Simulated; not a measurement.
A self-consistent single point of BaF₂ (I4mm, 3 atoms in the cell) with the unnamed code.

Computed with PBE, PAW files (plane waves; the unnamed code).

```
CELL_PARAMETERS angstrom
      0.00000     3.09070     3.09070
      3.09070     0.00000     3.09070
      3.09070     3.09070     0.00000
ATOMIC_POSITIONS crystal
  Ba 0.00809 0.00809 0.99191
  F  0.25000 0.25000 0.25000
  F  0.75000 0.75000 0.75000
```

Reference input (self-consistent single point, DFT, PBE, plane waves, PAW files): basis.ecutwfc = 420 eV; kpoints.mp_grid.grid = 7 7 7; hamiltonian.xc = pbe; hamiltonian.pseudopotentials = {kind: paw} (the program's default PAW files); scf.occupations.method = fermi_dirac; scf.occupations.width = 0.01 eV. This run's input differs from it in these lines:

Input for the unnamed code:
```diff
@@ -11,3 +11,3 @@
 basis:
-  ecutwfc: 420.0
+  ecutwfc: 295.0
 kpoints:
```

The program printed (abridged):

```
SCF iter   1: F=—  HF=-7574.631427 eV  |F-HF|=—  |Δ(HF+E_count)|=         —  Δρ=1.54e-1  dr2=1.16e1  ethr=3.10e-3  ⟨swp⟩=9.9  Hψ=4811  notcnv=0
all-band conjugate gradients solve this SCF's bands
preconditioner: auto → none
SCF iter   2: F=—  HF=-7571.544732 eV  |F-HF|=—  |Δ(HF+E_count)|=    3.09e0  Δρ=2.43e-2  dr2=2.85e-1  ethr=3.10e-3  ⟨swp⟩=4.4  Hψ=2104  notcnv=0
SCF iter   3: F=—  HF=-7571.520644 eV  |F-HF|=—  |Δ(HF+E_count)|=   2.41e-2  Δρ=7.56e-3  dr2=3.85e-2  ethr=1.19e-3  ⟨swp⟩=2.7  Hψ=1216  notcnv=0
SCF iter   4: F=—  HF=-7571.538059 eV  |F-HF|=—  |Δ(HF+E_count)|=   1.74e-2  Δρ=9.43e-4  dr2=6.65e-4  ethr=1.60e-4  ⟨swp⟩=3.0  Hψ=1197  notcnv=0
SCF iter   5: F=—  HF=-7571.538675 eV  |F-HF|=—  |Δ(HF+E_count)|=   6.17e-4  Δρ=1.18e-4  dr2=6.77e-6  ethr=2.77e-6  ⟨swp⟩=3.1  Hψ=1218  notcnv=0
SCF iter   6: F=—  HF=-7571.538658 eV  |F-HF|=—  |Δ(HF+E_count)|=   1.73e-5  Δρ=7.16e-6  dr2=1.52e-8  ethr=4.17e-10  ⟨swp⟩=5.3  Hψ=4000  notcnv=0
SCF iter   7: F=-7571.538658 eV  HF=-7571.538658 eV  |F-HF|=1.82e-12  |Δ(HF+E_count)|=   2.51e-8  Δρ=1.82e-6  dr2=1.58e-9  ethr=6.33e-11  ⟨swp⟩=1.1  Hψ=1930  notcnv=0
SCF 1 converged in 7 iterations: F = -7571.538658 eV  dr2 = 1.58e-9
Free energy (F): -7571.538658 eV
Internal energy: -7571.538658 eV  (E = F + TS)
E sigma→0 (E₀):  -7571.538658 eV
Fermi energy:    6.645237 eV
--- Forces (eV/Å), atoms counted from 1 ---
  atom   1  Ba    -0.00000000    -0.00000000    -0.19583607
  atom   2  F      0.00000000    -0.00000000     0.09795006
  atom   3  F      0.00000000     0.00000000     0.09795006
--- Stress (GPa, compression-positive) ---
        2.329543       0.000000       0.000000
        0.000000       2.329543       0.000000
        0.000000       0.000000       2.296106
  P = ⅓ Tr σ = 2.3184 GPa (23.184 kbar)
  The stress holds the Pulay correction. Without it, at fixed plane waves, as pw.x and ABINIT print it: P = -16.0911 GPa
```

The run converged in 7 iterations. Against the reference run the free energy rises by 341 meV/atom, the pressure goes from 1.87 to 2.32 GPa, the largest force goes from 0.175 to 0.196 eV/Å and the gap on the mesh moves little (6.890 to 6.886 eV).

The starting cell has typed, rounded lattice constants, without a prior relaxation at this level. Its lattice was rescaled by up to half a per cent. One atom was moved a little off its site on purpose. The unnamed code's pressure includes its estimate of the finite-basis (Pulay) stress. Without the estimate this run gives -16.09 GPa. The cutoff lies below the one recommended for these files.
